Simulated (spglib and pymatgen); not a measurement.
Input:

```
CELL_PARAMETERS angstrom
      8.11308     0.00000     0.00000
      0.00000     8.11308     0.00000
      0.00000     0.00000     7.54090
ATOMIC_POSITIONS crystal
  Er 0.00000 0.50000 0.25000
  Er 0.00000 0.50000 0.75000
  Er 0.50000 0.00000 0.25000
  Er 0.50000 0.00000 0.75000
  Er 0.15152 0.15152 0.00000
  Er 0.84848 0.84848 0.00000
  Er 0.34848 0.65152 0.50000
  Er 0.65152 0.34848 0.50000
  Er 0.70142 0.29858 0.00000
  Er 0.29858 0.70142 0.00000
  Er 0.20142 0.20142 0.50000
  Er 0.79858 0.79858 0.50000
  Al 0.38135 0.38135 0.19741
  Al 0.61865 0.61865 0.80259
  Al 0.11865 0.88135 0.69741
  Al 0.88135 0.11865 0.30259
  Al 0.61865 0.61865 0.19741
  Al 0.38135 0.38135 0.80259
  Al 0.88135 0.11865 0.69741
  Al 0.11865 0.88135 0.30259
```

Problem. Find the space group, the conventional cell and the occupied Wyckoff positions.

Solution. Tetragonal, point group 4/mmm, Pearson symbol tP20; the primitive cell holds 20 atoms. Sites, in one of the equivalent choices of origin:

Space group P4₂/mnm (No. 136); a = b = 8.113 Å, c = 7.541 Å, α = β = γ = 90.00°

| atom | site | symmetry | x | y | z |
|---|---|---|---|---|---|
| Er | 4d | -4.. | 0.0000 | 0.5000 | 0.2500 |
| Er | 4f | m.2m | 0.1515 | 0.1515 | 0.0000 |
| Er | 4g | m.2m | 0.2014 | 0.2014 | 0.5000 |
| Al | 8j | ..m | 0.3814 | 0.3814 | 0.1974 |

Structure: Materials Project mp-31181, relaxed with DFT. Worked out with spglib and pymatgen to 0.01 Å.
